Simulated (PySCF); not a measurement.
A structure optimised at PBE-D3(BJ)/def2-SVP, used in a PySCF frequency run:

```xyz
17

C     -2.0784    -1.1579     1.5219
C     -0.5674    -0.8917     1.4944
Si    -0.0028     0.2488     0.0906
C     -0.8531     1.9301     0.1674
Si     2.3399     0.4447     0.0062
Cl    -0.5632    -0.6666    -1.7294
H     -2.6572    -0.2246     1.6801
H     -2.3555    -1.8589     2.3357
H     -2.4208    -1.6007     0.5647
H     -0.2235    -0.4284     2.4467
H     -0.0013    -1.8432     1.3965
H     -0.5433     2.5695    -0.6825
H     -0.5911     2.4509     1.1118
H     -1.9548     1.8104     0.1265
H      2.9717    -0.9152    -0.1298
H      2.7521     1.2905    -1.1693
H      2.8722     1.0899     1.2622
```
Charge 0, spin multiplicity 1.

Task: Write its SMILES and formula.

Result: CC[Si@@](C)([SiH3])Cl, C3H11ClSi2

Task: What are its rotational constants (standard atomic weights)?

Result: 1.8315, 1.2490, 1.0452 GHz
